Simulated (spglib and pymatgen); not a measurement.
Space group P-3m1 (No. 164); a = 3.454 Å, b = 3.454 Å, c = 9.989 Å, α = 90.00°, β = 90.00°, γ = 120.00°

```tsv
atom	site	symmetry	x	y	z
Zr	2d	3m.	0.3333	0.6667	0.3765
Br	2d	3m.	0.6667	0.3333	0.1826
```

**Question.** List the strongest reflections for Mo Kα radiation (λ = 0.71073 Å).

**Answer.** Simulated powder pattern, Mo Kα, λ = 0.71073 Å (kinematic, ideal powder, no thermal factors, no anomalous dispersion; the 30 strongest lines at most, above 1 %, up to 2θ = 45°):

```tsv
2θ (°)	I/Imax (%)	hkl
4.08	22	(0001)
8.16	13	(0002)
13.64	31	(1 0 -1 0)
14.25	2.4	(1 0 -1 1)+(0 1 -1 1)
15.92	100	(1 0 -1 2)+(0 1 -1 2)
16.36	8.8	(0004)
18.38	23	(0 1 -1 3)+(1 0 -1 3)
20.49	8.7	(0005)
21.37	17	(0 1 -1 4)+(1 0 -1 4)
23.75	27	(1 1 -2 0)
24.70	8.1	(0 1 -1 5)+(1 0 -1 5)
25.15	4.1	(1 1 -2 2)
27.49	4.4	(2 0 -2 0)
28.28	2.7	(1 0 -1 6)+(0 1 -1 6)
28.72	19	(0 2 -2 2)+(2 0 -2 2)
28.97	10	(1 1 -2 4)
30.19	5.5	(2 0 -2 3)+(0 2 -2 3)
31.56	14	(1 1 -2 5)
32.03	13	(1 0 -1 7)+(0 1 -1 7)
32.15	5.1	(2 0 -2 4)+(0 2 -2 4)
34.53	2.9	(2 0 -2 5)+(0 2 -2 5)
36.64	3.6	(2 1 -3 0)
37.60	16	(2 1 -3 2)+(1 2 -3 2)
38.77	4.9	(1 2 -3 3)+(2 1 -3 3)
39.94	5.3	(0 1 -1 9)+(1 0 -1 9)
40.26	6.3	(0 2 -2 7)+(2 0 -2 7)
40.36	4.8	(1 2 -3 4)+(2 1 -3 4)
41.75	4.6	(3 0 -3 0)
42.34	2.9	(1 2 -3 5)+(2 1 -3 5)
44.74	3.5	(1 1 -2 9)
```

Structure: Materials Project mp-1066783, relaxed with DFT. By spglib and pymatgen, symprec 0.01 Å.
